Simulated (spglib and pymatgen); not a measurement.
## Tb2SO2 in P-3m1

Space group P-3m1 (No. 164); a = b = 3.810 Å, c = 6.614 Å, α = β = 90.00°, γ = 120.00°

| atom | site | symmetry | x | y | z |
|---|---|---|---|---|---|
| Tb | 2d | 3m. | 0.3333 | 0.6667 | 0.2827 |
| S | 1a | -3m. | 0.0000 | 0.0000 | 0.0000 |
| O | 2d | 3m. | 0.6667 | 0.3333 | 0.3709 |

List all atoms of the conventional cell.

5 atoms, in fractional coordinates:

```json
[
 {"atom": "Tb", "x": "0.3333", "y": "0.6667", "z": "0.2827"},
 {"atom": "Tb", "x": "0.6667", "y": "0.3333", "z": "0.7173"},
 {"atom": "S", "x": "0.0000", "y": "0.0000", "z": "0.0000"},
 {"atom": "O", "x": "0.3333", "y": "0.6667", "z": "0.6291"},
 {"atom": "O", "x": "0.6667", "y": "0.3333", "z": "0.3709"}
]
```

The structure is the DFT-relaxed one (GGA, GGA+U or r2SCAN) of Materials Project entry mp-12668. Analysis: spglib and pymatgen, 0.01 Å.
